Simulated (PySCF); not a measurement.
Gas-phase reaction: 2 C3H3 (propargyl) + 6 H2S → 3 (CH3)2S + 3 S

Computed with PySCF and rigid-rotor harmonic-oscillator thermochemistry at 1 bar. † marks an energy on the PBE0/def2-TZVP geometry and frequencies; other levels use their own. CCSD(T) freezes the core. 6-31G* has spherical d functions here. Open shells (unrestricted): C3H3 (propargyl) (multiplicity 2), S (multiplicity 3); the rest are closed-shell singlets. Spin-orbit splitting is ignored; it lowers the true energy and changes the entropy of S. B3LYP is the form with VWN-RPA correlation. CCSD(T) isn't extrapolated to the basis-set limit. Warning, large T1 diagnostic: C3H3 (propargyl) (CCSD(T)/def2-TZVPP†). Warning, spin contamination: C3H3 (propargyl) (CCSD(T)/def2-TZVPP†).

```
level                ΔH°(298 K), kJ
-------------------  --------------
B3LYP/6-31G*             (withheld)
B3LYP/def2-TZVP†         (withheld)
BLYP/def2-TZVP†          (withheld)
CCSD(T)/def2-TZVPP†             111
M06-2X/def2-TZVP†               112
PBE/def2-SVP                    163
PBE0/def2-QZVP†                 125
PBE0/def2-SVP†                   92
PBE0/def2-TZVP                  113
LDA/def2-TZVP†                  211
ωB97M-V/def2-TZVP†       (withheld)
```

What belongs in the gaps?


- B3LYP/6-31G*, ΔH°(298 K), kJ: 14
- B3LYP/def2-TZVP†, ΔH°(298 K), kJ: 182
- BLYP/def2-TZVP†, ΔH°(298 K), kJ: 247
- ωB97M-V/def2-TZVP†, ΔH°(298 K), kJ: 147
